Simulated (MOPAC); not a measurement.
A run for MOPAC: AM1 on C3H8O2 (SMILES COCCO).

```
AM1 1SCF PRECISE CHARGE=0 THREADS=1
C3H8O2

C     -2.11863713 1    -0.05165066 1    -0.01969844 1
O     -0.92556726 1     0.54069741 1     0.44381582 1
C      0.21719152 1    -0.24649010 1     0.19020630 1
C      1.42787812 1     0.47358541 1     0.75998484 1
O      2.62347280 1    -0.26695167 1     0.55129062 1
H     -2.93474355 1     0.62739364 1     0.22198141 1
H     -2.30034882 1    -1.01879099 1     0.46612594 1
H     -2.09201947 1    -0.20772205 1    -1.10601707 1
H      0.34507007 1    -0.39865257 1    -0.89383996 1
H      0.12309266 1    -1.23787529 1     0.65370038 1
H      1.31696989 1     0.57898317 1     1.83900209 1
H      1.49278722 1     1.47900685 1     0.32995483 1
H      2.82485396 1    -0.27153317 1    -0.39044637 1
```

Program output:

```
*******************************************************************************
 **                                                                           **
 **                              MOPAC v23.2.5                                **
 **                                                                           **
 *******************************************************************************
 ** MOPAC's Digital Object Identifier: https://doi.org/10.5281/zenodo.6511958 **
 **                                                                           **
 ** Please cite the open-source release paper for use of this MOPAC version:  **
 ** J. E. Moussa and J. J. P. Stewart (2026)                                  **
 ** MOPAC: An open-source semiempirical molecular orbital program             **
 ** J. Open Source Softw., 11(119), 8025, https://doi.org/10.21105/joss.08025 **
 *******************************************************************************

                              AM1 CALCULATION RESULTS

 *******************************************************************************
 *  AM1        - The AM1 Hamiltonian to be used
 *
 *
 *
 *                 CHARGE ON SYSTEM = 0
 *
 *
 *
 *  PRECISE    - TIGHTER CRITERIA TO BE USED
 *  1SCF       - DO 1 SCF AND THEN STOP
 *  THREADS=1  - MULTI-THREADING NOT USED
 *  T=         - A TIME OF 172800.0 SECONDS REQUESTED
 *  DUMP=N     - RESTART FILE WRITTEN EVERY 7200.0 SECONDS REQUESTED
 *******************************************************************************
AM1 1SCF PRECISE CHARGE=0 THREADS=1
 C3H8O2

   ATOM   CHEMICAL          X               Y               Z
  NUMBER   SYMBOL      (ANGSTROMS)     (ANGSTROMS)     (ANGSTROMS)

     1       C         -2.11863713  *  -0.05165066  *  -0.01969844  *
     2       O         -0.92556726  *   0.54069741  *   0.44381582  *
     3       C          0.21719152  *  -0.24649010  *   0.19020630  *
     4       C          1.42787812  *   0.47358541  *   0.75998484  *
     5       O          2.62347280  *  -0.26695167  *   0.55129062  *
     6       H         -2.93474355  *   0.62739364  *   0.22198141  *
     7       H         -2.30034882  *  -1.01879099  *   0.46612594  *
     8       H         -2.09201947  *  -0.20772205  *  -1.10601707  *
     9       H          0.34507007  *  -0.39865257  *  -0.89383996  *
    10       H          0.12309266  *  -1.23787529  *   0.65370038  *
    11       H          1.31696989  *   0.57898317  *   1.83900209  *
    12       H          1.49278722  *   1.47900685  *   0.32995483  *
    13       H          2.82485396  *  -0.27153317  *  -0.39044637  *



          CARTESIAN COORDINATES

    NO.       ATOM           X           Y           Z

     1         C         -2.1186     -0.0517     -0.0197
     2         O         -0.9256      0.5407      0.4438
     3         C          0.2172     -0.2465      0.1902
     4         C          1.4279      0.4736      0.7600
     5         O          2.6235     -0.2670      0.5513
     6         H         -2.9347      0.6274      0.2220
     7         H         -2.3003     -1.0188      0.4661
     8         H         -2.0920     -0.2077     -1.1060
     9         H          0.3451     -0.3987     -0.8938
    10         H          0.1231     -1.2379      0.6537
    11         H          1.3170      0.5790      1.8390
    12         H          1.4928      1.4790      0.3300
    13         H          2.8249     -0.2715     -0.3904

  H: (AM1): M.J.S. DEWAR ET AL, J. AM. CHEM. SOC. 107 3902-3909 (1985)
  C: (AM1): M.J.S. DEWAR ET AL, J. AM. CHEM. SOC. 107 3902-3909 (1985)
  O: (AM1): M.J.S. DEWAR ET AL, J. AM. CHEM. SOC. 107 3902-3909 (1985)

           Empirical Formula: C3 H8 O2  =    13 atoms



      MOLECULAR POINT GROUP   :   C1


      RHF CALCULATION, NO. OF DOUBLY OCCUPIED LEVELS = 16


 -------------------------------------------------------------------------------
 AM1 1SCF PRECISE CHARGE=0 THREADS=1
 C3H8O2



     1SCF WAS SPECIFIED, SO BFGS WAS NOT USED
     SCF FIELD WAS ACHIEVED


                              AM1 CALCULATION
                                                       MOPAC v23.2.5 Linux




          FINAL HEAT OF FORMATION =       -102.14856 KCAL/MOL =    -427.38956 KJ/MOL


          COSMO AREA              =        119.87 SQUARE ANGSTROMS
          COSMO VOLUME            =        102.94 CUBIC ANGSTROMS

          IONIZATION POTENTIAL    =         10.715469 EV
          HOMO LUMO ENERGIES (EV) =        -10.715  2.659
          NO. OF FILLED LEVELS    =         16
          MOLECULAR WEIGHT        =         76.0950         POINT GROUP:  C1

          MOLECULAR DIMENSIONS (Angstroms)

            Atom       Atom       Distance
            H    13    H     6     5.86141
            H    11    H     8     3.51832
            H    12    H    10     2.77280


          SCF CALCULATIONS        =          1





   ATOM   CHEMICAL          X               Y               Z
  NUMBER   SYMBOL      (ANGSTROMS)     (ANGSTROMS)     (ANGSTROMS)

     1       C         -2.11863713  *  -0.05165066  *  -0.01969844  *
     2       O         -0.92556726  *   0.54069741  *   0.44381582  *
     3       C          0.21719152  *  -0.24649010  *   0.19020630  *
     4       C          1.42787812  *   0.47358541  *   0.75998484  *
     5       O          2.62347280  *  -0.26695167  *   0.55129062  *
     6       H         -2.93474355  *   0.62739364  *   0.22198141  *
     7       H         -2.30034882  *  -1.01879099  *   0.46612594  *
     8       H         -2.09201947  *  -0.20772205  *  -1.10601707  *
     9       H          0.34507007  *  -0.39865257  *  -0.89383996  *
    10       H          0.12309266  *  -1.23787529  *   0.65370038  *
    11       H          1.31696989  *   0.57898317  *   1.83900209  *
    12       H          1.49278722  *   1.47900685  *   0.32995483  *
    13       H          2.82485396  *  -0.27153317  *  -0.39044637  *

                             CARTESIAN COORDINATES

   1    C       -2.118637130    -0.051650660    -0.019698440
   2    O       -0.925567260     0.540697410     0.443815820
   3    C        0.217191520    -0.246490100     0.190206300
   4    C        1.427878120     0.473585410     0.759984840
   5    O        2.623472800    -0.266951670     0.551290620
   6    H       -2.934743550     0.627393640     0.221981410
   7    H       -2.300348820    -1.018790990     0.466125940
   8    H       -2.092019470    -0.207722050    -1.106017070
   9    H        0.345070070    -0.398652570    -0.893839960
  10    H        0.123092660    -1.237875290     0.653700380
  11    H        1.316969890     0.578983170     1.839002090
  12    H        1.492787220     1.479006850     0.329954830
  13    H        2.824853960    -0.271533170    -0.390446370


           Empirical Formula: C3 H8 O2  =    13 atoms



      MOLECULAR POINT GROUP   :   C1


                  EIGENVALUES
 -39.61012 -37.79876 -30.86699 -27.13756 -23.78337 -18.53229 -17.76747 -17.03343
 -16.23338 -15.18459 -14.24655 -13.55226 -12.53355 -12.15605 -11.27747 -10.71547
   2.65888   3.64408   3.82941   3.95889   4.17997   4.22340   4.24331   4.60646
   4.61797   4.82272   6.05779   6.25303


              NET ATOMIC CHARGES AND DIPOLE CONTRIBUTIONS

  ATOM NO.   TYPE          CHARGE      No. of ELECS.   s-Pop       p-Pop
    1          C          -0.064091        4.0641     1.22546     2.83863
    2          O          -0.269493        6.2695     1.87353     4.39596
    3          C          -0.054629        4.0546     1.22948     2.82515
    4          C          -0.020138        4.0201     1.21840     2.80174
    5          O          -0.321397        6.3214     1.87136     4.45004
    6          H           0.098312        0.9017     0.90169
    7          H           0.056780        0.9432     0.94322
    8          H           0.054473        0.9455     0.94553
    9          H           0.056967        0.9430     0.94303
   10          H           0.075061        0.9249     0.92494
   11          H           0.114691        0.8853     0.88531
   12          H           0.075788        0.9242     0.92421
   13          H           0.197675        0.8023     0.80233
 DIPOLE           X         Y         Z       TOTAL
 POINT-CHG.    -0.865    -0.245    -0.847     1.235
 HYBRID        -0.199    -0.234    -0.814     0.870
 SUM           -1.065    -0.478    -1.660     2.030


          ATOMIC ORBITAL ELECTRON POPULATIONS

     Atom    s        px        py        pz
    1  C   1.22546   0.87185   0.98552   0.98126
    2  O   1.87353   1.14123   1.44641   1.80833
    3  C   1.22948   0.87578   0.95631   0.99305
    4  C   1.21840   0.83330   0.93935   1.02908
    5  O   1.87136   1.40840   1.76051   1.28112
    6  H   0.90169
    7  H   0.94322
    8  H   0.94553
    9  H   0.94303
   10  H   0.92494
   11  H   0.88531
   12  H   0.92421
   13  H   0.80233

 **********************
 *                    *
 * JOB ENDED NORMALLY *
 *                    *
 **********************




 == MOPAC DONE ==
```

The run finished.

Cost: very roughly 0.020 core-seconds.
